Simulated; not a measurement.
Output of an unnamed-code run (abridged):

```
WARN dft: RAYON_NUM_THREADS=1 ignored (pool sized by the plan → 1); use --threads N
basis.fft_grid_basis auto: the FFT boxes are laid along the combinations [[1, 0, -1], [0, 1, -1], [0, 0, 1]] of the cell's own vectors, 4.021, 4.021 and 6.522 …
Pseudopotentials: kind: paw
Pseudopotential: Ti, paw, valence charge 12
Pseudopotential: Br, paw, valence charge 7
Crystal: 3 atoms, lattice volume = 85.344 Å³
Basis set: ecut = 420 eV, 1677 PW (Γ), FFT grids on a1−a3, a2−a3, a3, exchange–correlation on 54×54×90 points (8 copies of the dense FFT grid, shifted against one another)
Bands: 17, of which v1, the nominal top of the filled ones, is band 13 counted from 1 (12 counted from 0)
Symmetry: 1 space group operations
Space group: P1 (ITA 1), of the structure as read, at distance tolerance 4.4e-5 Å
k-points: 172 of 343 (time reversal used)
Initial density: superposition of atomic densities (neutral atoms: chi_scale 0, normalization atom), corrected by the library's trained network
Initial wavefunctions: pseudopotential atomic-orbital guess
Eigensolver: davidson
Functional: x = pbe(κ = 0.804, μ = 0.2195149727645171), c = pbe(β = 0.06672455060314922)
SCF iter   1: F=—  HF=-8068.595860 eV  |F-HF|=—  |Δ(HF+E_count)|=         —  Δρ=2.60e-3  dr2=2.27e-3  ethr=1.77e-3  ⟨swp⟩=5.1  Hψ=14569  notcnv=0
all-band conjugate gradients solve this SCF's bands
preconditioner: auto → LDOS
SCF iter   2: F=—  HF=-8068.597506 eV  |F-HF|=—  |Δ(HF+E_count)|=   1.65e-3  S|Δr|=    0.00e0  Δρ=1.48e-3  dr2=8.90e-4  ethr=8.74e-6  ⟨swp⟩=2.8  Hψ=7374  notcnv=0
SCF iter   3: F=—  HF=-8068.597314 eV  |F-HF|=—  |Δ(HF+E_count)|=   1.92e-4  S|Δr|=    0.00e0  Δρ=7.48e-4  dr2=2.48e-4  ethr=3.42e-6  ⟨swp⟩=2.6  Hψ=5098  notcnv=0
SCF iter   4: F=—  HF=-8068.597278 eV  |F-HF|=—  |Δ(HF+E_count)|=   3.60e-5  S|Δr|=    0.00e0  Δρ=2.47e-4  dr2=2.88e-5  ethr=9.56e-7  ⟨swp⟩=1.0  Hψ=2924  notcnv=0
SCF iter   5: F=—  HF=-8068.597259 eV  |F-HF|=—  |Δ(HF+E_count)|=   1.91e-5  S|Δr|=    0.00e0  Δρ=6.54e-5  dr2=2.00e-6  ethr=1.11e-7  ⟨swp⟩=2.0  Hψ=5007  notcnv=0
SCF iter   6: F=—  HF=-8068.597258 eV  |F-HF|=—  |Δ(HF+E_count)|=   1.44e-7  S|Δr|=    0.00e0  Δρ=1.29e-5  dr2=1.27e-7  ethr=7.68e-9  ⟨swp⟩=1.8  Hψ=4709  notcnv=0
SCF iter   7: F=-8068.597259 eV  HF=-8068.597259 eV  |F-HF|=5.28e-9  |Δ(HF+E_count)|=   5.83e-8  S|Δr|=    0.00e0  Δρ=4.64e-6  dr2=1.53e-8  ethr=3.85e-10  ⟨swp⟩=6.3  Hψ=12244  notcnv=0
SCF 1 converged in 7 iterations: F = -8068.597259 eV  dr2 = 1.53e-8
SCF converged after 7 iterations
Stability not checked (fill_not_monotonic)
Free energy (F): -8068.597259 eV
Harris-Foulkes:  -8068.597259 eV  (|F-HF|=5.28e-9)
Internal energy: -8068.554437 eV  (E = F + TS)
E sigma→0 (E₀):  -8068.582985 eV
Entropy (-TS):   -0.042821 eV (-14.274 meV/atom)
Fermi energy:    6.569150 eV
--- Per-component energies (eV) ---
  E_band       = -277.080555
  E_kinetic    = 534.809769
  E_local      = -1908.831024  (includes V_loc(G=0)·N_el)
  E_nonlocal   = 151.809469
  E_hartree    = 733.129650
  E_xc         = -623.812558
  E_vxc        = -325.653906  (∫ρ·V_xc dr)
  E_paw        = -5542.049752  (= ΣΔE_a)
  E_vpaw       = -195.470348  (= ΣTr[D̂ρ^β])
  E_aug_tail   = 0.000118  (compensation charges beyond the density's cutoff)
  E_ewald      = -1413.610109
  E_smearing   = -0.042821  (= −TS)
  E_closure    = 0.000000  (closes the sum)
  Σ components = -8068.597259   (vs F -8068.597259, Δ=0.00e0)
--- Forces (eV/Å), atoms counted from 1 ---
  atom   1  Ti     0.21424904     0.27920207     0.03619641
  atom   2  Br    -0.12169589    -0.12979740     0.17664511
  atom   3  Br    -0.09254257    -0.14939051    -0.21283430
  max |Σ_I F_I| component: 1.42e-5 eV/Å
--- Stress (GPa, compression-positive) ---
       -6.434839       0.071209       0.079915
        0.071209      -6.401607      -0.052865
        0.079915      -0.052865       0.281998
  P = ⅓ Tr σ = -4.1848 GPa (-41.848 kbar)
  The stress holds the Pulay correction. Without it, at fixed plane waves, as pw.x and ABINIT print it: P = -4.1956 GPa
--- Band table (eV; the first three rows and the last of 172) ---
  k-point 0: bands = ["-51.4041", "-27.7102", "-27.7035", "-27.6273", "-10.5083", "-9.8620", "0.1403", "1.7194", "1.7197", "2.8846", "2.8927", "3.2838", "6.3695", "6.3777", "6.8084", "7.7998", "7.8182"]
  k-point 1: bands = ["-51.4039", "-27.7136", "-27.7053", "-27.6264", "-10.4294", "-9.8615", "0.3031", "1.5025", "1.7290", "2.2733", "2.7170", "3.1513", "6.3653", "6.5548", "6.9097", "7.6084", "7.7638"]
  k-point 2: bands = ["-51.4034", "-27.7224", "-27.7082", "-27.6244", "-10.2365", "-9.8686", "0.6419", "1.1095", "1.3648", "1.7618", "2.3727", "2.6957", "6.3012", "6.8095", "7.0344", "7.6052", "7.7561"]
  k-point 171: bands = ["-51.4030", "-27.7307", "-27.7091", "-27.6229", "-10.0124", "-9.9355", "0.2748", "0.8421", "1.7311", "1.8464", "2.0528", "2.1519", "6.1857", "6.9183", "6.9990", "7.8141", "7.8751"]
```

The structure:

```
CELL_PARAMETERS angstrom
      2.01047     1.16074     6.09518
     -2.01047     1.16074     6.09518
      0.00000    -2.32149     6.09518
ATOMIC_POSITIONS crystal
  Ti 0.98391 0.00212 0.01328
  Br 0.26004 0.25224 0.24714
  Br 0.75606 0.74565 0.73958
```

Reconstruct the input of this run.

Other spellings and defaults could give the same log, and not every line can be read from it. The input that was run (DFT, PBE, plane waves, default PAW files):

Input for the unnamed code:
```yaml
# TiBr2
crystal:
  lattice:
    - [2.01046800, 1.16074400, 6.09517900]
    - [-2.01046800, 1.16074400, 6.09517900]
    - [0.00000000, -2.32148900, 6.09517900]
  atoms:
    - { symbol: Ti, position: [-0.01609100, 0.00211500, 0.01327900] }
    - { symbol: Br, position: [0.26003600, 0.25224000, 0.24713600] }
    - { symbol: Br, position: [0.75605500, 0.74564600, 0.73958400] }
basis:
  ecutwfc: 420.0
kpoints:
  mp_grid: { grid: [7, 7, 7] }
hamiltonian:
  xc: pbe
  pseudopotentials: { kind: paw }
scf:
  occupations: { method: cold, width: 0.272 }
output:
  forces: true
  eigenvalues: true
  stress: true
```

The starting cell was generated: these elements placed on a structure prototype, without a prior relaxation; it need not be a known phase or ordering of this composition. Its atoms were displaced at random from the sites of space group no. 166. Spin polarisation is off, so a magnetic state, if there is one, cannot be reached. With a pressure of about -4 GPa the cell is away from its equilibrium volume at this level. The unnamed code's pressure includes its estimate of the finite-basis (Pulay) stress.

The unnamed code is a program for electronic structure.
